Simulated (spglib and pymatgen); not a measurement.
TaCrCo in Amm2

Space group Amm2 (No. 38); a = 7.955 Å, b = 4.792 Å, c = 8.165 Å, α = β = γ = 90.00°

| atom | site | symmetry | x | y | z |
|---|---|---|---|---|---|
| Ta | 4c | .m. | 0.3165 | 0.0000 | 0.6698 |
| Ta | 4c | .m. | 0.1892 | 0.0000 | 0.3374 |
| Cr | 2b | mm2 | 0.5000 | 0.5000 | 0.6650 |
| Cr | 4d | m.. | 0.0000 | 0.2550 | 0.0875 |
| Cr | 2a | mm2 | 0.0000 | 0.0000 | 0.8302 |
| Co | 4c | .m. | 0.2571 | 0.0000 | 0.0002 |
| Co | 4e | m.. | 0.5000 | 0.2469 | 0.4077 |

Expand the sites to the full conventional cell.

24 atoms, in fractional coordinates:

| atom | x | y | z |
|---|---|---|---|
| Ta | 0.3165 | 0.0000 | 0.6698 |
| Ta | 0.3165 | 0.5000 | 0.1698 |
| Ta | 0.6835 | 0.0000 | 0.6698 |
| Ta | 0.6835 | 0.5000 | 0.1698 |
| Ta | 0.1892 | 0.0000 | 0.3374 |
| Ta | 0.1892 | 0.5000 | 0.8374 |
| Ta | 0.8108 | 0.0000 | 0.3374 |
| Ta | 0.8108 | 0.5000 | 0.8374 |
| Cr | 0.5000 | 0.0000 | 0.1650 |
| Cr | 0.5000 | 0.5000 | 0.6650 |
| Cr | 0.0000 | 0.2450 | 0.5875 |
| Cr | 0.0000 | 0.2550 | 0.0875 |
| Cr | 0.0000 | 0.7450 | 0.0875 |
| Cr | 0.0000 | 0.7550 | 0.5875 |
| Cr | 0.0000 | 0.0000 | 0.8302 |
| Cr | 0.0000 | 0.5000 | 0.3302 |
| Co | 0.2571 | 0.0000 | 0.0002 |
| Co | 0.2571 | 0.5000 | 0.5002 |
| Co | 0.7429 | 0.0000 | 0.0002 |
| Co | 0.7429 | 0.5000 | 0.5002 |
| Co | 0.5000 | 0.2469 | 0.4077 |
| Co | 0.5000 | 0.2531 | 0.9077 |
| Co | 0.5000 | 0.7469 | 0.9077 |
| Co | 0.5000 | 0.7531 | 0.4077 |

Coordinates from mp-1218022 of the Materials Project (computed, not measured). By spglib and pymatgen, symprec 0.01 Å.
